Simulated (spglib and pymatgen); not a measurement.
YTlPd: one structure

A powder of YTlPd is hexagonal.

Simulated powder pattern, Co Kα, λ = 1.79026 Å (kinematic, ideal powder, no thermal factors, no anomalous dispersion; the 18 strongest lines at most, above 1 %, up to 2θ = 90°):

```tsv
2θ (°)	I/Imax (%)
15.24	11
26.55	20
27.29	19
38.44	100
41.07	52
41.58	64
46.88	46
50.02	43
55.09	8.5
56.30	21
57.12	7.0
64.06	8.2
70.61	7.9
70.97	7.6
72.02	22
76.21	22
77.25	37
89.44	5.9
```

Problem. Assign Miller indices and find the cell.

Solution. Centring P, a = 7.7955 Å, b = 7.7955 Å, c = 3.7944 Å, α = 90.00°, β = 90.00°, γ = 120.00°. Lines: 15.24° (1 0 -1 0), 26.55° (1 1 -2 0), 27.29° (0001), 38.44° (1 1 -2 1), 41.07° (2 1 -3 0), 41.58° (2 0 -2 1), 46.88° (3 0 -3 0), 50.02° (2 1 -3 1), 55.09° (3 0 -3 1), 56.30° (0002), 57.12° (3 1 -4 0), 64.06° (4 0 -4 0), 70.61° (3 2 -5 0), 70.97° (4 0 -4 1), 72.02° (2 1 -3 2), 76.21° (3 0 -3 2), 77.25° (3 2 -5 1), 89.44° (5 0 -5 1). The structure behind the pattern has space group P-62m (No. 189); the lines alone need not fix it.

Coordinates from mp-11547 of the Materials Project (computed, not measured). (spglib and pymatgen; tolerance 0.01 Å.)
